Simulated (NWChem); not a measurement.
A series in which one site is exchanged, each optimised at PBE0/def2-SVP with NWChem, gas phase unless a solvent is named. All stand in one matching conformer (torsions within 35°), which need not be the lowest. For some, no frequency run checked for a minimum. def2 effective core potentials on In; no spin-orbit coupling.

A: CC[O][GaH2] (C2H7GaO; site = Ga)
B: C([O][InH2])C (C₂H₇InO; site = In)
C: C([O][AlH2])C (C2H7AlO; site = Al)

```json
[
 {"quantity": "dipole (D), PBE0/def2-SVP", "A": "1.21", "B": "(withheld)", "C": "1.17"},
 {"quantity": "orbital gap (eV), PBE0/def2-SVP", "A": "6.59", "B": "(withheld)", "C": "6.94"},
 {"quantity": "vertical ionisation energy, ΔSCF, CAM-B3LYP/def2-SVP (eV)", "A": "9.92", "B": "(withheld)", "C": "10.05"},
 {"quantity": "static polarisability, CAM-B3LYP/def2-SVPD (bohr³)", "A": "59.1", "B": "(withheld)", "C": "57.5"}
]
```

Q: Some entries are withheld; supply them.

A: 
- dipole (D), PBE0/def2-SVP, B: 1.52
- orbital gap (eV), PBE0/def2-SVP, B: 5.64
- vertical ionisation energy, ΔSCF, CAM-B3LYP/def2-SVP (eV), B: 9.38
- static polarisability, CAM-B3LYP/def2-SVPD (bohr³), B: 67.5
